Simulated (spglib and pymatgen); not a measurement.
Space group Pnma (No. 62); a = 5.756 Å, b = 3.601 Å, c = 6.717 Å, α = β = γ = 90.00°

```
atom  site  symmetry       x       y       z
----  ----  --------  ------  ------  ------
Cr      4c       .m.  0.0261  0.2500  0.6784
Co      4c       .m.  0.1455  0.2500  0.0577
Si      4c       .m.  0.2606  0.2500  0.3752
```

Task: Decompose the zone-centre vibrations into irreducible representations and say which are IR or Raman active.

Result: Point group mmm, 12 atoms in the primitive cell, 36 modes. Γ = 6Ag + 3B1g + 6B2g + 3B3g + 3Au + 6B1u + 3B2u + 6B3u. Acoustic: B1u + B2u + B3u. IR active: 5B1u + 2B2u + 5B3u. Raman active: 6Ag + 3B1g + 6B2g + 3B3g. Silent: 3Au. (Labels as in phonopy's character tables, standard setting.)

The structure is the DFT-relaxed one (GGA, GGA+U or r2SCAN) of Materials Project entry mp-1095673. Worked out with spglib and pymatgen to 0.01 Å.
